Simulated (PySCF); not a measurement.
Gas-phase reaction: ZrCl4 + HOCl + HCl ⇌ ZrCl4.H2O + Cl2

Energies from PySCF (xtb for GFN2), thermal terms from the rigid-rotor harmonic-oscillator model, ideal gas at 1 bar. † marks an energy on the PBE0/def2-TZVP geometry and frequencies; other levels use their own. MP2 and CCSD(T) freeze the core. All species are closed-shell singlets. Zr: scalar-relativistic def2 core potential, no spin-orbit coupling. Adducts (ZrCl4.H2O) have no counterpoise correction, and HF, PBE, BLYP, B3LYP and PBE0 lack dispersion. ZrCl4.H2O: computed as isolated molecules; such fragments, hydroxides, amides, oligomers or adducts are transient or little studied in the gas. MP2 isn't extrapolated to the basis-set limit; its ΔH°(298 K) is -139.1 kJ in def2-SVP and -136.3 kJ in def2-TZVPP. CCSD(T) isn't extrapolated to the basis-set limit. The harmonic model lacks anharmonicity and excited electronic states, which grow with temperature; levels with a mode under 35 cm⁻¹ are left out. Soft modes under 120 cm⁻¹ make the harmonic entropy rough for ZrCl4, ZrCl4.H2O.

```
level               ΔE electronic, kJ  ΔH°(298 K), kJ  ΔS°(298 K), J/K  ΔG°(1000 K), kJ
------------------  -----------------  --------------  ---------------  ---------------
CCSD(T)/def2-SVP†                -149            -135             -126              -16
GFN2-xTB                         -249            -238             -122             -123
HF/def2-TZVP†                    -131            -117             -126                2
MP2/def2-SVP†                    -153            -139             -126              -20
MP2/def2-TZVPP†                  -150            -136             -126              -17
PBE/def2-SVP                     -148            -135             -128              -13
PBE/def2-TZVP†                   -128            -114             -126                6
PBE0/def2-QZVP†                  -136            -123             -126               -3
PBE0/def2-TZVP                   -136            -122             -126               -3
LDA/def2-TZVP†                   -164            -151             -126              -31
ωB97M-V/def2-TZVP†               -149            -135             -126              -16
```
ΔH° is lowest at GFN2-xTB and highest at PBE/def2-TZVP†. No reference value is set beside these.
